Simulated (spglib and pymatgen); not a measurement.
**Tb4Ga12Pd structure problem**

The cell below is in an arbitrary setting: basis, origin, orientation and order of atoms are not standard.

```
CELL_PARAMETERS angstrom
     -8.41389     6.89585    -5.37254
     -4.50190    -5.88885    -0.50817
      4.34219    -0.71137     5.98692
ATOMIC_POSITIONS crystal
  Ga 0.31990 0.65360 0.70270
  Ga 0.61719 0.95089 0.59457
  Ga 0.56990 0.45089 0.99999
  Ga 0.81990 0.20089 0.24999
  Ga 0.02261 0.95089 0.40541
  Ga 0.81990 0.70089 0.74999
  Ga 0.06990 0.20089 0.24999
  Ga 0.06990 0.45089 0.99999
  Ga 0.56990 0.70089 0.74999
  Ga 0.61719 0.24818 0.29728
  Ga 0.02261 0.65360 0.70270
  Ga 0.31990 0.24818 0.29728
  Pd 0.31990 0.95089 0.99999
  Tb 0.81990 0.95089 0.49999
  Tb 0.81990 0.45089 0.99999
  Tb 0.31990 0.95089 0.49999
  Tb 0.31990 0.45089 0.99999
```

**Question.** Determine the space group and list the independent atoms.

**Answer.** Cubic, point group m-3m, Pearson symbol cI34; the primitive cell holds 17 atoms. Sites, in one of the equivalent choices of origin:

Space group Im-3m (No. 229); a = 8.579 Å, b = 8.579 Å, c = 8.579 Å, α = 90.00°, β = 90.00°, γ = 90.00°

| atom | site | symmetry | x | y | z |
|---|---|---|---|---|---|
| Tb | 8c | .-3m | 0.2500 | 0.2500 | 0.2500 |
| Ga | 12e | 4m.m | 0.0000 | 0.0000 | 0.2973 |
| Ga | 12d | -4m.2 | 0.0000 | 0.2500 | 0.5000 |
| Pd | 2a | m-3m | 0.0000 | 0.0000 | 0.0000 |

Coordinates from mp-571331 of the Materials Project (computed, not measured). Worked out with spglib and pymatgen to 0.01 Å.
